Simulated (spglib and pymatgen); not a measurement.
```cif
data_Al27Tb9
_chemical_formula_sum 'Tb9 Al27'
_space_group_name_H-M_alt 'R-3m :H'
_space_group_IT_number 166
_space_group_name_Hall '-R 3 2"'
_cell_length_a 6.20262
_cell_length_b 6.20262
_cell_length_c 20.97395
_cell_angle_alpha 90.000
_cell_angle_beta 90.000
_cell_angle_gamma 120.000
loop_
_atom_site_label
_atom_site_type_symbol
_atom_site_symmetry_multiplicity
_atom_site_Wyckoff_symbol
_atom_site_fract_x
_atom_site_fract_y
_atom_site_fract_z
_atom_site_occupancy
Tb1 Tb 6 c 0.00000 0.00000 0.21727 1
Tb2 Tb 3 a 0.00000 0.00000 0.00000 1
Al1 Al 18 h 0.18860 0.37721 0.11031 1
Al2 Al 9 e 0.00000 0.50000 0.00000 1
```

### Question
Describe the stacking of atomic layers parallel to (110) and the surface mesh of an ideal cut.

### Answer
Surface mesh 7.855 Å × 10.009 Å, angle 107.2°, area 75.11 Å². The stacking repeats (up to a lateral shift) every 3.101 Å. Layers (atoms within 0.1 Å grouped), per mesh:

```csv
layer,height (Å),atoms,gap to next (Å)
1,0.00,Al3 Tb3,1.35
2,1.35,Al2,0.20
3,1.55,Al2,0.20
4,1.75,Al2,1.35
```

Coordinates from mp-369 of the Materials Project (computed, not measured). Analysis: spglib and pymatgen, 0.01 Å.
